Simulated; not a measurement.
# InAg (Pm-3m): a soft mode frozen in

Aim: this structure of InAg (Pm-3m) is to be tested for unstable modes, and one is followed downhill.

Method: DFT PBEsol, scalar-relativistic, plane waves, PAW; PAW set soft_1.

## Step 1: Set-up

Symmetry: Pm-3m, No. 221, cubic system. Conventional cell: a = 3.424 Å, b = 3.424 Å, c = 3.424 Å, α = 90.00°, β = 90.00°, γ = 90.00°. Nearest to In lie 8 Ag at 2.97 Å. Ag has 8 In at 2.97 Å nearest. Farther neighbours are not listed.

## Step 2: Phonons on a q mesh

The cell comes from relaxations at this level that are not shown. Stability and thermal properties need the whole zone. Linear response on a 4×4×4 q mesh gives force constants as far as a supercell of that size would.

Input file input.yaml:

```yaml
crystal:
  lattice:
    - [3.4242816456, 0.0, 0.0]
    - [0.0, 3.4242816456, 0.0]
    - [0.0, 0.0, 3.4242816456]
  atoms:
    - { symbol: In, position: [0.5, 0.5, 0.5] }
    - { symbol: Ag, position: [0.0, 0.0, 0.0] }
kpoints:
  mp_grid: { grid: [12, 12, 12] }
hamiltonian:
  xc: pbesol
  pseudopotentials: { kind: paw, paw: { folder: soft_1 }, xc_functional: pbe }
scf:
  occupations: { method: methfessel_paxton, width: 0.2 }
output:
  eigenvalues: true
phonons:
  method: dfpt
  qmesh: [4, 4, 4]
  temperatures: { t_max: 1000, t_step: 50 }
  qpath:
    path:
      - [[0.0, 0.0, 0.0], [0.0, 0.5, 0.0], [0.5, 0.5, 0.0], [0.0, 0.0, 0.0], [0.5, 0.5, 0.5], [0.0, 0.5, 0.0]]
      - [[0.5, 0.5, 0.5], [0.5, 0.5, 0.0]]
    npoints: 10
```

Run with:

```sh
> dft run input.yaml --threads 4 --pin off --max-ram 10240MiB --backend cpu --events-out ev --progress --plain --runs-dir out
```

Numbers of over 12 decimals in the logs are rounded to 6 here.

Log:

```text
Engine: dft, aarch64-unknown-linux-gnu
Pseudopotentials: kind: paw
Pseudopotential: In, paw, valence charge 13, recommended cutoff 420 eV (normal), soft_1/In.paw
Pseudopotential: Ag, paw, valence charge 19, recommended cutoff 420 eV (normal), soft_1/Ag.paw
Functional definition: PBEsol
  exchange = pbesol_x
  correlation = pbesol_c
Crystal: 2 atoms, lattice volume = 40.152 Å³
Basis set: ecut = 420 eV, 751 PW (Γ), exchange–correlation on 48×48×48 points (8 copies of the dense FFT grid, shifted against one another)
Bands: 20, of which v1, the nominal top of the filled ones, is band 16 counted from 1 (15 counted from 0)
Symmetry: 48 space group operations
k-points: 84 of 1728
Non-local potential: In, projectors of the file, l = 0: 2, l = 1: 2, l = 2: 2, l = 3: 1
Non-local potential: Ag, projectors of the file, l = 0: 3, l = 1: 2, l = 2: 2, l = 3: 1
PAW form: soft (Blöchl's): semilocal exchange-correlation on the pseudo side does not see the compensation charge
PAW frozen core: In, regenerated for the run's functional, and the local potential with it (the file was generated under x = pbe(κ = 0.804, μ = 0.219515), c = pbe(β = 0.066725))
PAW frozen core: Ag, regenerated for the run's functional, and the local potential with it (the file was generated under x = pbe(κ = 0.804, μ = 0.219515), c = pbe(β = 0.066725))
PAW one-centre angular grid: In, 590 points (default); XC on 64 Gauss nodes
PAW one-centre angular grid: Ag, 590 points (default); XC on 64 Gauss nodes
Initial density: superposition of atomic densities (chi_scale 0.1, normalization cell, long waves kept (reshape's long-wave potential 0.00 eV rms))
Initial wavefunctions: pseudopotential atomic-orbital guess
Functional: x = pbesol(κ = 0.804, μ = 0.123457), c = pbesol(β = 0.046)
SCF iter   1: F=—  HF=-13048.487160 eV  |F-HF|=—  |Δ(HF+E_count)|=         —  Δρ=8.12e-2  dr2=3.32e0  ethr=3.10e-3  ⟨swp⟩=5.0  Hψ=6921  notcnv=0
preconditioner: auto → Kerker (q_TF=auto, 2.627 Å⁻¹)  [metal: Δε(μ)=0.012 eV  Ē_g=13.422 eV  σ=0.200 eV  W_gap=0.05  n_scr=18 (ndim 8)  ℏωp=28.7 eV  f_vac=0.000  D(μ)=0.82/eV (n_scr^D=6)]
SCF iter   2: F=—  HF=-13047.761769 eV  |F-HF|=—  |Δ(HF+E_count)|=   7.25e-1  S|Δr|=    0.00e0  Δρ=2.03e-2  dr2=1.70e-1  ethr=3.10e-3  ⟨swp⟩=2.0  Hψ=3823  notcnv=0  defer=6
SCF iter   3: F=—  HF=-13047.718738 eV  |F-HF|=—  |Δ(HF+E_count)|=   4.30e-2  S|Δr|=    0.00e0  Δρ=1.10e-2  dr2=4.40e-2  ethr=5.33e-4  ⟨swp⟩=1.0  Hψ=2280  notcnv=0  defer=6
SCF iter   4: F=—  HF=-13047.711029 eV  |F-HF|=—  |Δ(HF+E_count)|=   7.71e-3  S|Δr|=    0.00e0  Δρ=2.47e-3  dr2=1.40e-3  ethr=1.38e-4  ⟨swp⟩=2.4  Hψ=2627  notcnv=0  defer=6
SCF iter   5: F=—  HF=-13047.711089 eV  |F-HF|=—  |Δ(HF+E_count)|=   5.97e-5  S|Δr|=    0.00e0  Δρ=4.00e-4  dr2=3.66e-5  ethr=4.37e-6  ⟨swp⟩=2.2  Hψ=3444  notcnv=0  defer=6
SCF iter   6: F=—  HF=-13047.711097 eV  |F-HF|=—  |Δ(HF+E_count)|=   7.91e-6  S|Δr|=    0.00e0  Δρ=1.44e-4  dr2=6.86e-6  ethr=1.14e-7  ⟨swp⟩=2.1  Hψ=2453  notcnv=0  defer=6
SCF iter   7: F=—  HF=-13047.711102 eV  |F-HF|=—  |Δ(HF+E_count)|=   5.56e-6  S|Δr|=    0.00e0  Δρ=2.31e-5  dr2=2.07e-7  ethr=2.14e-8  ⟨swp⟩=2.1  Hψ=2681  notcnv=0  defer=6
SCF iter   8: F=—  HF=-13047.711095 eV  |F-HF|=—  |Δ(HF+E_count)|=   6.73e-6  S|Δr|=    0.00e0  Δρ=4.37e-6  dr2=6.68e-9  ethr=6.46e-10  ⟨swp⟩=2.1  Hψ=2068  notcnv=0  defer=6
SCF iter   9: F=—  HF=-13047.711095 eV  |F-HF|=—  |Δ(HF+E_count)|=  2.55e-11  S|Δr|=    0.00e0  Δρ=5.24e-7  dr2=1.85e-10  ethr=2.09e-11  ⟨swp⟩=2.0  Hψ=2187  notcnv=0  defer=6
SCF iter  10: F=-13047.711095 eV  HF=-13047.711095 eV  |F-HF|=3.64e-12  |Δ(HF+E_count)|=  4.00e-11  S|Δr|=    0.00e0  Δρ=1.27e-7  dr2=9.46e-12  ethr=1.00e-12  ⟨swp⟩=6.0  Hψ=7283  notcnv=0
SCF 1 converged in 10 iterations: F = -13047.711095 eV  dr2 = 9.46e-12
  greatest PAW one-centre occupation: 1.001 electrons in one spin orbital (limit 2), on the Ag atom at site 1 (counted from 0), in its partial waves of l = 0
Initial density: read from a saved state, or passed on in memory by an earlier SCF of this step, an earlier step, the calling program or the single point that the run made first
iter 1 solved again at ethr=3.46e-9 eV; its pass at ethr=3.10e-3 eV (dr2=1.11e-6 eV) is discarded
SCF iter   1: F=—  HF=-13047.711096 eV  |F-HF|=—  |Δ(HF+E_count)|=         —  Δρ=1.64e-7  dr2=9.29e-12  ethr=3.46e-9  ⟨swp⟩=4.1  Hψ=12377  notcnv=0
eigensolver tolerance schedule: the retry pair's looser diagonalisation over-reported the residual by 119182.81 of it (diagonalisation noise at 0.15 of the residual, at the tolerance the schedule requests for it); recorded, not acted on — ethr = c·dr2/N_el stays at c = 1.0e-1
preconditioner: auto → Kerker (q_TF=auto, 2.627 Å⁻¹)  [metal: Δε(μ)=0.015 eV  Ē_g=13.917 eV  σ=0.200 eV  W_gap=0.06  n_scr=18 (ndim 8)  ℏωp=28.7 eV  f_vac=0.000  D(μ)=0.72/eV (n_scr^D=0)]
SCF iter   2: F=-13047.711095 eV  HF=-13047.711095 eV  |F-HF|=5.46e-12  |Δ(HF+E_count)|=   4.35e-7  S|Δr|=    0.00e0  Δρ=1.18e-7  dr2=7.55e-12  ethr=1.00e-12  ⟨swp⟩=5.9  Hψ=6584  notcnv=0
SCF 2 converged in 2 iterations: F = -13047.711095 eV  dr2 = 7.55e-12
phonons: the bands overlap, so this run is a metal and interpolates without the dipole-dipole term. If the crystal is really an insulator or semiconductor, its LO-TO splitting is missing
NSCF: frozen V_eff on 84 k-points
NSCF: frozen V_eff on 196 k-points
DFPT response loops at q = (0, 0, 0) (fractional): preconditioner auto → Kerker (q_TF=auto, 2.627 Å⁻¹) (partly filled bands, converged f_vac=0.000); β = 1.00, the filter's whole step (`scf.mixing.beta` (0.50) is not read by the response loops under this deck's `scf.mixing.preconditioner`; to damp them name `kerker` or `kerker_dos`, under which they read `scf.mixing.beta`, and type it under 1.00, their step now; both keys bind the ground state too); Broyden in place of MSR1
NSCF: frozen V_eff on 1176 k-points
DFPT response loops at q = (0, 0, 0.25) (fractional): mixed as the last ones told, above
NSCF: frozen V_eff on 686 k-points
DFPT response loops at q = (0, 0, -0.5) (fractional): mixed as the last ones told, above
NSCF: frozen V_eff on 2016 k-points
DFPT response loops at q = (0, 0.25, 0.25) (fractional): mixed as the last ones told, above
NSCF: frozen V_eff on 1176 k-points
DFPT response loops at q = (0, 0.25, -0.5) (fractional): mixed as the last ones told, above
NSCF: frozen V_eff on 686 k-points
DFPT response loops at q = (0, -0.5, -0.5) (fractional): mixed as the last ones told, above
NSCF: frozen V_eff on 1872 k-points
DFPT response loops at q = (0.25, 0.25, 0.25) (fractional): mixed as the last ones told, above
NSCF: frozen V_eff on 2016 k-points
DFPT response loops at q = (0.25, 0.25, -0.5) (fractional): mixed as the last ones told, above
NSCF: frozen V_eff on 1176 k-points
DFPT response loops at q = (0.25, -0.5, -0.5) (fractional): mixed as the last ones told, above
NSCF: frozen V_eff on 392 k-points
DFPT response loops at q = (-0.5, -0.5, -0.5) (fractional): mixed as the last ones told, above
SCF converged after 10 iterations
Stability not checked: this state was not tested for a lower state beside it, because cold or Methfessel-Paxton smearing, or corrected tetrahedra, fill the levels in a way that the test cannot read (fill_not_monotonic; see scf.lower_state_search)
Free energy (F): -13047.711095 eV
Harris-Foulkes:  -13047.711095 eV  (|F-HF|=3.64e-12)
Internal energy: -13047.710535 eV  (E = F + TS)
E sigma→0 (E₀):  -13047.710955 eV
Entropy (-TS):   -0.000560 eV (-0.280 meV/atom)
Fermi energy:    14.507832 eV
--- Per-component energies (eV) ---
  E_band       = -272.808673
  E_kinetic    = 686.081380
  E_local      = -3299.535649  (includes V_loc(G=0)·N_el)
  E_nonlocal   = 362.735573
  E_hartree    = 1522.162171
  E_xc         = -300.587358
  E_vxc        = -291.517599  (∫ρ·V_xc dr)
  E_paw        = -8024.385413  (= ΣΔE_a)
  E_vpaw       = -774.897229  (= ΣTr[D̂ρ^β])
  E_aug_tail   = 0.000526  (compensation charges beyond the density's cutoff)
  E_ewald      = -3994.740408
  E_core_change = 0.558644  (= ΣΔE_core)
  E_smearing   = -0.000560  (= −TS)
  E_closure    = -0.000000  (closes the sum)
  Σ components = -13047.711095   (vs F -13047.711095, Δ=0.00e0)
--- Band table (eV; the first three rows and the last of 84) ---
  k-point 0: bands = [... 12 lower, 9.7781, 9.7781, 9.7781, 17.6137, 17.6137, 17.6137, 20.9086, 22.9390]
  k-point 1: bands = [... 12 lower, 9.7383, 9.7383, 9.7757, 16.7344, 17.7762, 17.7762, 21.3347, 22.9563]
  k-point 2: bands = [... 12 lower, 9.6336, 9.6336, 9.7689, 15.1373, 18.2478, 18.2478, 21.7078, 23.0081]
  k-point 83: bands = [... 12 lower, 10.1511, 10.1511, 13.3587, 16.8134, 16.8134, 16.8134, 16.9907, 16.9907]
--- Phonons (Γ-DFPT): 2 representative perturbations + reference (Σ response iterations 6) ---
  ASR residual: 1.814e-5 → 0.000e0 eV/Å²; symmetrization residual: 7.381e-6 eV/Å²
  ASR residual per site (eV/Å²): 1.26e-5 1.81e-5
  Γ frequencies (cm⁻¹): 0.00 0.00 0.00 105.24 105.24 105.24
--- Phonons (arbitrary-q DFPT): 10 irreducible q on the 4×4×4 mesh ---
  q = [0.0000, 0.0000, 0.0000] (star 1, of the zone-centre solve; hermiticity 6.52e-6, symmetrization 1.57e-11): -0.00 0.00 0.00 105.24 105.24 105.24
  q = [0.0000, 0.0000, 0.2500] (star 6, 4 solved perturbations in 1848 linear systems a pass and spin channel, the states on 588 of 1728 k-point pairs; hermiticity 1.67e-5, symmetrization 8.76e-12): 32.50 32.50 54.86 95.18 95.18 110.65
  q = [0.0000, 0.0000, -0.5000] (star 3, 4 solved perturbations in 1078 linear systems a pass and spin channel, the states on 343 of 1728 k-point pairs; hermiticity 1.80e-9, symmetrization 1.27e-8): 62.58 62.58 73.20 73.20 76.27 113.37
  q = [0.0000, 0.2500, 0.2500] (star 12, 4 solved perturbations in 3108 linear systems a pass and spin channel, the states on 1008 of 1728 k-point pairs; hermiticity 9.38e-6, symmetrization 2.07e-13): -27.06 47.55 67.64 88.47 101.60 121.66
  q = [0.0000, 0.2500, -0.5000] (star 12, 6 solved perturbations on 588 of 1728 k-point pairs; hermiticity 9.22e-6, symmetrization 6.56e-8): 22.27 44.02 71.52 74.35 119.08 130.04
  q = [0.0000, -0.5000, -0.5000] (star 3, 4 solved perturbations in 1078 linear systems a pass and spin channel, the states on 343 of 1728 k-point pairs; hermiticity 1.12e-5, symmetrization 2.62e-11): -47.05 -47.05 71.89 71.90 136.83 136.83
  q = [0.2500, 0.2500, 0.2500] (star 8, 2 solved perturbations on 936 of 1728 k-point pairs; hermiticity 4.25e-6, symmetrization 1.20e-11): 26.61 26.61 54.53 112.11 112.11 115.93
  q = [0.2500, 0.2500, -0.5000] (star 12, 4 solved perturbations in 3108 linear systems a pass and spin channel, the states on 1008 of 1728 k-point pairs; hermiticity 1.19e-5, symmetrization 1.21e-8): -14.68 39.10 64.49 90.44 119.96 124.74
  q = [0.2500, -0.5000, -0.5000] (star 6, 4 solved perturbations in 1848 linear systems a pass and spin channel, the states on 588 of 1728 k-point pairs; hermiticity 1.02e-5, symmetrization 3.81e-9): 9.60 9.60 70.89 91.09 125.94 125.94
  q = [-0.5000, -0.5000, -0.5000] (star 1, 2 solved perturbations on 196 of 1728 k-point pairs; hermiticity 9.52e-10, symmetrization 4.76e-10): 66.48 66.48 66.48 98.80 98.80 98.80
  sum rule: each row above includes the acoustic sum rule's correction from the zone centre's row sums; it moved no ω² by more than (0.21 cm⁻¹)²
  mesh force constants: q→R imaginary residual 4.24e-18; ASR residual 1.814e-5 → 0.000e0 eV/Å²; symmetrization residual 1.332e-15 eV/Å²
  interpolated dispersion: 62 rows × 6 modes
  density of states and harmonic sums: on the 20×20×20 q-mesh, interpolated from the force constants of a 4×4×4 supercell (no non-analytic term)
  largest difference from the sums on the solved wave vectors: F 3.30e-2 eV, S 4.26e-5 and C_V 9.56e-6 eV/K
  zero-point energy: 0.027064 eV/cell   skipped modes (ω ≤ 0): 178, of them read as no rigid motion or as one in doubt: 175 (6.263e-1 modes/cell left out, lowest -47.05 cm⁻¹)   left out of the sums: 1.04e-1 of the cell's modes: C_V's classical limit lies that fraction below 3 k_B per atom; for a crystal, a wire or a layer, F and S can be off by more, and a phonons.interpolated_qmesh denser along its periods is the remedy for the sampling
```

Elapsed: 4.8 min, on 4 threads of Arm Neoverse V1, shared host; peak memory 2.1 GiB; 19 min of CPU time.

In the SCF lines HF is the Harris–Foulkes energy and dr2 the Hartree energy of the density residual, in eV; the loop may stop once dr2 is under the threshold and the program's other checks hold. Hψ counts applications of the Hamiltonian.

This step gave:

| Property | Result |
| --- | --- |
| volume per atom | 20.08 Å³ |
| gap on the k-mesh | 0 eV |
| sum-rule residual before enforcement | 1.81e-5 eV/Å² |
| lowest frequency on the path | -47.05 cm⁻¹ |
| point group | m-3m |
| highest frequency on the path or at a solved wavevector | 136.8 cm⁻¹ |
| highest optical mode at the zone centre (no LO-TO term) | 105.2 cm⁻¹ |
| lowest optical zone-centre mode | 105.2 cm⁻¹ |
| lowest mode on the q mesh (acoustic modes at Γ apart) | -47.05 cm⁻¹ |

Frequencies (cm⁻¹) solved at each irreducible wavevector; negative means imaginary. Frequencies by wavevector, by row:

| q in reciprocal lattice units | star | mode 1 | mode 2 | mode 3 | mode 4 | mode 5 | mode 6 |
| --- | --- | --- | --- | --- | --- | --- | --- |
| 0 0 0 | 1 | 0 | 0 | 0 | 105.2 | 105.2 | 105.2 |
| 0 0 0.25 | 6 | 32.5 | 32.5 | 54.9 | 95.2 | 95.2 | 110.7 |
| 0 0 -0.5 | 3 | 62.6 | 62.6 | 73.2 | 73.2 | 76.3 | 113.4 |
| 0 0.25 0.25 | 12 | -27.1 | 47.5 | 67.6 | 88.5 | 101.6 | 121.7 |
| 0 0.25 -0.5 | 12 | 22.3 | 44 | 71.5 | 74.3 | 119.1 | 130 |
| 0 -0.5 -0.5 | 3 | -47 | -47 | 71.9 | 71.9 | 136.8 | 136.8 |
| 0.25 0.25 0.25 | 8 | 26.6 | 26.6 | 54.5 | 112.1 | 112.1 | 115.9 |
| 0.25 0.25 -0.5 | 12 | -14.7 | 39.1 | 64.5 | 90.4 | 120 | 124.7 |
| 0.25 -0.5 -0.5 | 6 | 9.6 | 9.6 | 70.9 | 91.1 | 125.9 | 125.9 |
| -0.5 -0.5 -0.5 | 1 | 66.5 | 66.5 | 66.5 | 98.8 | 98.8 | 98.8 |

Interpolated from a 4×4×4 q mesh. The phonon branches at the labelled points (cm⁻¹):

| point | branch 1 | branch 2 | branch 3 | branch 4 | branch 5 | branch 6 |
| --- | --- | --- | --- | --- | --- | --- |
| Γ | 0 | 0 | 0 | 105 | 105 | 105 |
| halfway | 32 | 32 | 55 | 95 | 95 | 111 |
| X | 63 | 63 | 73 | 73 | 76 | 113 |
| halfway | 22 | 44 | 72 | 74 | 119 | 130 |
| M | -47 | -47 | 72 | 72 | 137 | 137 |
| halfway | -27 | 48 | 68 | 88 | 102 | 122 |
| Γ | 0 | 0 | 0 | 105 | 105 | 105 |
| halfway | 27 | 27 | 54 | 112 | 112 | 116 |
| R | 66 | 66 | 66 | 99 | 99 | 99 |
| halfway | -15 | 39 | 64 | 90 | 120 | 125 |
| X | 63 | 63 | 73 | 73 | 76 | 113 |
| jump to R | 66 | 66 | 66 | 99 | 99 | 99 |
| halfway | 10 | 10 | 71 | 91 | 126 | 126 |
| M | -47 | -47 | 72 | 72 | 137 | 137 |

The phonon branches as a text plot (rows in cm⁻¹):

```
    133 |           *******                                   ***
    125 |         ***     ****           ***       ****      *
    118 |        *            *         *   *     **** **  **
    110 |  ******  *       **  **   ******** *   *    *  *
    102 |***      *          *  ****   *    *****      *  *
     95 |   **                **    ***          ***       ***
     87 |     *  *         ***                      **  *
     79 |      **        **                           ** *    **
     72 |      ***********    *      **                 ** ******
     64 |    ** ***       *  *         *     **************
     56 |   *  *  **       **  *        *   **        **
     49 |     *   *          *      *      *     *   * *
     41 |  * *            *     *        ** *     * *      *
     33 |   *      **         *          ***      **  *     *
     26 | *                    *   *    *
     18 |  *                    **     *
     10 |**                      *                 * *       *
      3 |*                        **
     -5 |                        *  ***
    -13 |            *   *      *                   *
    -20 |           *          *
    -28 |                  ****
    -36 |            **  **                                   *
    -43 |             ***                                      **
         Γ      X      M          Γ            R        X|R     M
```

Symmetry leaves 10 wavevectors to solve. The lowest mode among them, the acoustic zeros apart, lies at q = (0, -0.5, -0.5) and is imaginary, 47.0i cm⁻¹, so the energy falls along it.

## Step 3: The mode frozen in, largest atomic shift 0 Å

The mode followed lies at q = (0, -0.5, -0.5) with frequency 47.1i cm⁻¹ and is 2-fold degenerate, the softest among the wavevectors solved. At small amplitude the distorted cell has space group no. 65 by a symmetry search on the positions. The undistorted cell that holds it gives the zero of energy on the same k mesh.

System of this step: InAg. Symmetry: Pm-3m, No. 221, cubic system. Conventional cell: a = 3.424 Å, b = 3.424 Å, c = 3.424 Å, α = 90.00°, β = 90.00°, γ = 90.00°. Nearest to In lie 8 Ag at 2.97 Å. Nearest to Ag lie 8 In at 2.97 Å. Farther neighbours are not listed.

input.yaml, the sections that differ from step 2:

```yaml
crystal:
  lattice:
    - [-3.4242816456, 0.0, 0.0]
    - [0.0, -3.4242816456, -3.4242816456]
    - [0.0, -3.4242816456, 3.4242816456]
  atoms:
    - { symbol: In, position: [0.5, 0.0, 0.5] }
    - { symbol: In, position: [0.5, 0.5, 0.0] }
    - { symbol: Ag, position: [1.0, 0.5, 0.5] }
    - { symbol: Ag, position: [1.0, 0.0, 0.0] }
kpoints:
  mp_grid: { grid: [12, 10, 10] }
output:
  forces: true
  stress: true
  eigenvalues: true
# hamiltonian, scf: as in step 2
# phonons: removed
```

Log:

```text
[...]
Crystal: 4 atoms, lattice volume = 80.304 Å³
Basis set: ecut = 420 eV, 1535 PW (Γ), exchange–correlation on 48×72×72 points (8 copies of the dense FFT grid, shifted against one another)
Bands: 39, of which v1, the nominal top of the filled ones, is band 32 counted from 1 (31 counted from 0)
Symmetry: 32 space group operations
[...]
k-points: 147 of 1200
[...]
k-point 0: bands = [... 28 lower, 10.1314, 11.8027, 11.8027, 13.3841, 14.7919, 17.6126, 17.6126, 17.6130, ... 3 higher]
  k-point 1: bands = [... 28 lower, 10.0413, 11.2144, 11.9641, 13.7317, 15.2343, 17.2514, 17.3673, 17.7301, ... 3 higher]
  k-point 2: bands = [... 28 lower, 9.8407, 10.3432, 12.3765, 14.0116, 16.4703, 16.5362, 16.7577, 18.0693, ... 3 higher]
  k-point 146: bands = [... 28 lower, 11.8015, 11.8015, 11.8050, 11.8050, 13.3834, 13.3834, 14.7926, 14.7926, ... 3 higher]
[key lines of the parts left out:]
SCF converged after 8 iterations
Free energy (F): -26095.416611 eV
Fermi energy:    14.495165 eV
P = ⅓ Tr σ = -0.1131 GPa (-1.131 kbar)
```

Elapsed: 6 s, on 4 threads; peak memory 0.59 GiB; 23 s of CPU time.

This step gave:

```yaml
pressure: -0.1131 GPa
energy_from_the_undistorted_cell: 0 meV/atom
```

The run ends at a pressure of -0.11 GPa.

(Continued in part 2 of 3.)

[Logs are printed without paths, hosts, clocks, repeated set-up lines and the standing remarks that a program may print on its own settings, such as how far it seeks lower states.]

[Hosts, paths, dates, database ids (printed as entryN), source tags and the programs' standing remarks are cut or masked in the printed files.]
